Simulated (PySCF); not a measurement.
Gas-phase reaction: 2 AlCl2 + Cl2 = 2 AlCl3

Computed with PySCF (xtb for GFN2) and rigid-rotor harmonic-oscillator thermochemistry at 1 bar. Table values come from the NASA 1993 polynomials. After a fit of one offset per element over all species, the range-separated, M06-2X, PBE0/def2-QZVP and CCSD(T)/def2-TZVPP enthalpies, where run, lie to one side of the table for AlCl2 (+44 kJ/mol): a fault of the table's entry, another state or a shared error of the levels is possible; this was not checked at source. † marks an energy on the PBE0/def2-TZVP geometry and frequencies; other levels use their own. MP2 and CCSD(T) freeze the core. 6-31G* has spherical d functions here. Open shells (unrestricted): AlCl2 (multiplicity 2); the rest are closed-shell singlets. GFN2 has no spin-polarisation term. B3LYP is the form with VWN-RPA correlation. For this reaction the table lies outside the span of B3LYP, CCSD(T), M06-2X, MP2, PBE0, r2SCAN, ωB97M-V, ωB97X-V in their largest bases here; which side is off was not settled. MP2 isn't extrapolated to the basis-set limit; its ΔH°(298 K) is -768.9 kJ in def2-SVP and -746.2 kJ in def2-TZVPP. CCSD(T) isn't extrapolated to the basis-set limit; its ΔH°(298 K) is -748.8 kJ in def2-SVP and -729.3 kJ in def2-TZVPP. The harmonic model lacks anharmonicity and excited electronic states, which grow with temperature; levels with a mode under 35 cm⁻¹ are left out. The table's entry may be an old estimate for AlCl2, AlCl3 (not checked at source).

| level | ΔH°(298 K), kJ | minus table | ΔG°(800 K), kJ |
|---|---|---|---|
| table | -608.5 | - | -472.7 |
| B3LYP/def2-TZVP† | -685.1 | -76.6 | -547.4 |
| CCSD(T)/def2-SVP† | -748.8 | -140.3 | -611.1 |
| CCSD(T)/def2-TZVPP† | -729.3 | -120.8 | -591.6 |
| GFN2-xTB | -679.0 | -70.5 | -541.4 |
| HF/6-31G* | -682.0 | -73.5 | -542.7 |
| HF/def2-TZVP† | -673.9 | -65.4 | -536.1 |
| MP2/def2-TZVPP† | -746.2 | -137.7 | -608.4 |
| PBE/def2-TZVP† | -661.7 | -53.2 | -523.9 |
| PBE0/def2-TZVP | -690.6 | -82.1 | -552.8 |
| r2SCAN/def2-TZVP† | -706.6 | -98.1 | -568.8 |
| ωB97M-V/def2-TZVP† | -735.4 | -126.9 | -597.7 |
